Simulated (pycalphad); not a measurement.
All values are pycalphad results on the COST 507 light-alloy database (1999) (1 atm), not direct measurements. These are 1990s assessments: newer ones move some temperatures and phases. Phase fractions are per mole of atoms.

Alloy Ti-27.15Mn (at.%). At 1550 K the liquid holds 29.5 and the bcc solid 18.9 at.% Mn; the final invariant liquid holds 38 at.%.

**Question.** Use the Scheil equation x_L = x₀ f_L^(k−1) with a constant partition coefficient to estimate the liquid left at the invariant point, and compare with a stepwise Scheil-Gulliver run on the full database.

**Answer.** k = 0.64, so f_L = (38/27.15)^(1/(k − 1)) ≈ 0.39. The stepwise run (steps of 4 K), in which k changes along the path, leaves 0.33 at 1456 K.
